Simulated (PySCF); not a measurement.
Gas-phase reaction: 2 CH₃OH + C₃H₄ (propyne) → 4 CH₃ + CO₂

Computed with PySCF (xtb for GFN2) and rigid-rotor harmonic-oscillator thermochemistry at 1 bar. The comparison is the NASA 1993 polynomial table, which mixes measured and estimated data. † marks an energy on the PBE0/def2-TZVP geometry and frequencies; other levels use their own. CCSD(T) freezes the core. Open shells (unrestricted): CH₃ (multiplicity 2); the rest are closed-shell singlets. GFN2 has no spin-polarisation term. CCSD(T) isn't extrapolated to the basis-set limit.

```csv
level,"ΔH°(298 K), kJ"
table,411.5
CCSD(T)/def2-TZVPP†,383.0
GFN2-xTB,?
HF/def2-TZVP†,?
PBE/def2-SVP,374.1
PBE/def2-TZVP†,?
PBE0/def2-TZVP,?
ωB97M-V/def2-TZVP†,398.7
```

**Question.** Fill in the missing entries.

**Answer.** 
- GFN2-xTB, ΔH°(298 K), kJ: 672.3
- HF/def2-TZVP†, ΔH°(298 K), kJ: 121.6
- PBE/def2-TZVP†, ΔH°(298 K), kJ: 369.2
- PBE0/def2-TZVP, ΔH°(298 K), kJ: 360.8
